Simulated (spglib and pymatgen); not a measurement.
The cell below is in an arbitrary setting: basis, origin, orientation and order of atoms are not standard.

```cif
data_C12Dy8Rh5
_chemical_formula_sum 'C12 Dy8 Rh5'
_space_group_name_H-M_alt 'P 1'
_space_group_IT_number 1
_cell_length_a 14.08288
_cell_length_b 8.22703
_cell_length_c 27.94025
_cell_angle_alpha 86.442
_cell_angle_beta 172.745
_cell_angle_gamma 96.671
loop_
_space_group_symop_operation_xyz
  'x, y, z'
loop_
_atom_site_label
_atom_site_type_symbol
_atom_site_fract_x
_atom_site_fract_y
_atom_site_fract_z
_atom_site_occupancy
C1 C 0.97256 0.90253 0.65804 1
C2 C 0.91956 0.37603 0.12194 1
C3 C 0.40496 0.11873 0.49874 1
C4 C 0.41436 0.12343 0.55194 1
C5 C 0.93756 0.88503 0.68874 1
C6 C 0.15636 0.49443 0.10434 1
C7 C 0.39636 0.61443 0.98514 1
C8 C 0.17756 0.00503 0.56954 1
C9 C 0.36136 0.59693 0.01584 1
C10 C 0.92896 0.38073 0.17514 1
C11 C 0.43916 0.63583 0.27084 1
C12 C 0.89476 0.86363 0.40304 1
Dy1 Dy 0.32356 0.07803 0.07714 1
Dy2 Dy 0.07316 0.95283 0.08714 1
Dy3 Dy 0.44856 0.64053 0.92734 1
Dy4 Dy 0.26076 0.54663 0.58674 1
Dy5 Dy 0.01036 0.42143 0.59674 1
Dy6 Dy 0.43496 0.13373 0.42724 1
Dy7 Dy 0.89896 0.36573 0.24664 1
Dy8 Dy 0.88536 0.85893 0.74654 1
Rh1 Rh 0.66696 0.24973 0.83694 1
Rh2 Rh 0.41156 0.12203 0.82584 1
Rh3 Rh 0.68176 0.75713 0.45434 1
Rh4 Rh 0.65216 0.74233 0.21954 1
Rh5 Rh 0.92236 0.37743 0.84804 1
```

Q: Find the space group, the conventional cell and the occupied Wyckoff positions.

A: Monoclinic, point group 2/m, Pearson symbol mS50; the primitive cell holds 25 atoms. Sites, in one of the equivalent choices of origin:

Space group C2/m (No. 12); a = 27.940 Å, b = 3.557 Å, c = 7.418 Å, α = γ = 90.00°, β = 93.95°

```
atom  site  symmetry       x       y       z
----  ----  --------  ------  ------  ------
Dy      4i         m  0.2063  0.5000  0.1160
Dy      4i         m  0.3004  0.0000  0.3908
Dy      4i         m  0.4119  0.0000  0.1717
Dy      4i         m  0.0471  0.5000  0.2969
Rh      2a       2/m  0.0000  0.0000  0.0000
Rh      4i         m  0.1100  0.0000  0.4926
Rh      4i         m  0.1166  0.0000  0.1277
C       4i         m  0.0227  0.0000  0.7553
C       4i         m  0.0478  0.0000  0.6139
C       4i         m  0.1683  0.0000  0.3472
C       4i         m  0.2165  0.0000  0.3647
C       4i         m  0.3413  0.5000  0.1263
C       4i         m  0.2928  0.5000  0.1310
```

Coordinates from mp-1192193 of the Materials Project (computed, not measured). Analysis: spglib and pymatgen, 0.01 Å.
